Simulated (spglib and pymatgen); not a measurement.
# TaAlO4 in C2/m

Space group C2/m (No. 12); a = 12.1352 Å, b = 3.7789 Å, c = 6.4617 Å, α = γ = 90.00°, β = 107.71°

```csv
atom,site,symmetry,x,y,z
Ta,4i,m,0.1058,0.0000,0.2335
Al,4i,m,0.2991,0.5000,0.1790
O,4i,m,0.1420,0.5000,0.2025
O,4i,m,0.0578,0.0000,0.8648
O,4i,m,0.1413,0.0000,0.5267
O,4i,m,0.2626,0.0000,0.1419
```

Task: How many optical modes are there at Γ, of which symmetry, and which show in IR and Raman spectra?

Result: Point group 2/m, 12 atoms in the primitive cell, 36 modes. Γ = 12Ag + 6Bg + 6Au + 12Bu. Acoustic: Au + 2Bu. IR active: 5Au + 10Bu. Raman active: 12Ag + 6Bg. Silent: none. (Labels as in phonopy's character tables, standard setting.)

Coordinates from mp-14333 of the Materials Project (computed, not measured). Analysis: spglib and pymatgen, 0.01 Å.
